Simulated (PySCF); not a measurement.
Gas-phase reaction: 2 ZrCl4.H2O + 2 ClO = 2 ZrCl2(OH)2 + 3 Cl2

Method: PySCF energies (xtb for GFN2) plus ideal-gas RRHO corrections (1 bar). † marks an energy on the PBE0/def2-TZVP geometry and frequencies; other levels use their own. Open shells (unrestricted): ClO (multiplicity 2, electronic degeneracy 4); the rest are closed-shell singlets. GFN2 has no spin-polarisation term. Spin-orbit splitting is ignored; it lowers the true energy and changes the entropy of ClO. Zr: scalar-relativistic def2 core potential, no spin-orbit coupling. Adducts (ZrCl4.H2O) have no counterpoise correction, and HF, PBE, BLYP, B3LYP and PBE0 lack dispersion. ZrCl4.H2O, ZrCl2(OH)2: computed as isolated molecules; such fragments, hydroxides, amides, oligomers or adducts are transient or little studied in the gas. The harmonic model lacks anharmonicity and excited electronic states, which grow with temperature; levels with a mode under 35 cm⁻¹ are left out. Soft modes under 120 cm⁻¹ make the harmonic entropy rough for ZrCl4.H2O, ZrCl2(OH)2.

| level | ΔE electronic, kJ | ΔH°(298 K), kJ | ΔS°(298 K), J/K | ΔG°(1400 K), kJ |
|---|---|---|---|---|
| BLYP/def2-TZVP† | -132 | -145 | 113 | -301 |
| GFN2-xTB | -44 | -55 | 133 | -238 |
| PBE/def2-SVP | -76 | -87 | 107 | -234 |
| PBE/def2-TZVP† | -107 | -121 | 113 | -277 |
| r2SCAN/def2-TZVP† | -59 | -72 | 113 | -228 |
| ωB97M-V/def2-TZVP† | -113 | -126 | 113 | -282 |
ΔH° is lowest at BLYP/def2-TZVP† and highest at GFN2-xTB. No reference value is set beside these.
